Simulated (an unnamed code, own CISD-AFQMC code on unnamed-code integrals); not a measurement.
H2NS, SMILES `N[S+]` (excited triplet) (charge 1, multiplicity 3). This triplet is an excited state, 0.64 eV above the relaxed singlet at the level composite: frozen-core CCSD(T) with HF/cc-pVQZ and the correlation energy extrapolated as X^-3 from cc-pVTZ and cc-pVQZ, plus phaseless AFQMC minus CCSD(T) in cc-pVTZ // B3LYP-D3(BJ)/def2-TZVP (unnamed code).

Cartesian coordinates (Å):
```xyz
4

N     -0.1346     0.0063    -0.0011
S      1.4646    -0.0681     0.0118
H     -0.6245     0.9020    -0.0067
H     -0.7055    -0.8402    -0.0039
```
Charge +1, spin multiplicity 3.

Frozen-core correlation energies in cc-pVTZ at a geometry from B3LYP-D3(BJ)/def2-TZVP, on an HF energy of -452.86039 Ha (<S^2> = 2.04). Wave-function levels are from the unnamed code, the walk from an own CISD-AFQMC code on the unnamed code integrals (time step 0.005/Ha, trial state from CCSD amplitudes, largest double 0.05).

```tsv
level	correlation energy (mHa)
MP2	-332.6
CCSD	-358.9
CCSD(T)	-373.8
```

Task: What correlation energy does phaseless AFQMC give, and where does it lie among these levels?

Result: -374.8 ± 0.4 mHa (one standard error). AFQMC minus each level: MP2 -42.2 mHa, CCSD -15.9 mHa, CCSD(T) -1.0 mHa.
